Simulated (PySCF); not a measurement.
Job for PySCF: R-HF/3-21G on CHF3 (SMILES FC(F)F), a point of a bond scan (R = 2.680 Å).

```python
from pyscf import gto, scf, dft, mp
from pyscf.data.elements import chemcore

mol = gto.M(
    atom='''
    F     2.22128569   -1.19809711   -0.54334865
    C     0.00642121    0.02741019    0.33826931
    F    -1.05857462   -0.68586080   -0.05315646
    F    -0.06256475    1.24010295   -0.22812539
    H     0.02704591    0.11545069    1.42477780
    ''',
    basis='3-21g',
    charge=0, spin=0, verbose=3, max_memory=1800)
mf = scf.RHF(mol)
mf.conv_tol = 1e-8
mf.max_cycle = 100
mf.kernel()
if not mf.converged:
    mf = mf.newton().run(mf.mo_coeff, mf.mo_occ)
```

It printed:

```
converged SCF energy = -334.673666537842
```

The calculation finished and met its thresholds.

Cost: very roughly 0.07 core-seconds.
